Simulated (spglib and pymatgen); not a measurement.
```yaml
crystal:
  lattice:
    - [1.99678, -7.30269, 0.00000]
    - [1.99678, 7.30269, 0.00000]
    - [0.00000, 0.00000, 5.68747]
  atoms:
    - { symbol: Sr, position: [0.34254, 0.65746, 0.04460] }
    - { symbol: Sr, position: [0.65746, 0.34254, 0.54460] }
    - { symbol: Mg, position: [0.91551, 0.08449, 0.59536] }
    - { symbol: Mg, position: [0.08449, 0.91551, 0.09536] }
    - { symbol: F, position: [0.83827, 0.16173, 0.31016] }
    - { symbol: F, position: [0.16173, 0.83827, 0.81016] }
    - { symbol: F, position: [0.03426, 0.96574, 0.43052] }
    - { symbol: F, position: [0.96574, 0.03426, 0.93052] }
    - { symbol: F, position: [0.79802, 0.20198, 0.78907] }
    - { symbol: F, position: [0.20198, 0.79802, 0.28907] }
    - { symbol: F, position: [0.41612, 0.58388, 0.61328] }
    - { symbol: F, position: [0.58388, 0.41612, 0.11328] }
```

Question: Give the reciprocal lattice vectors (with 2π) and the volume of the Brillouin zone.

Answer: rows in 1/Å:
```
 1.5733  -0.4302   0.0000
 1.5733   0.4302   0.0000
 0.0000   0.0000   1.1047
```

Zone volume 1.495 Å⁻³.

Question: Reduce the Γ-centred 10×10×6 Monkhorst–Pack mesh by symmetry and time reversal: how many points are left?

Answer: 124 of 600.

Structure: Materials Project mp-1095258, relaxed with DFT. (spglib and pymatgen; tolerance 0.01 Å.)
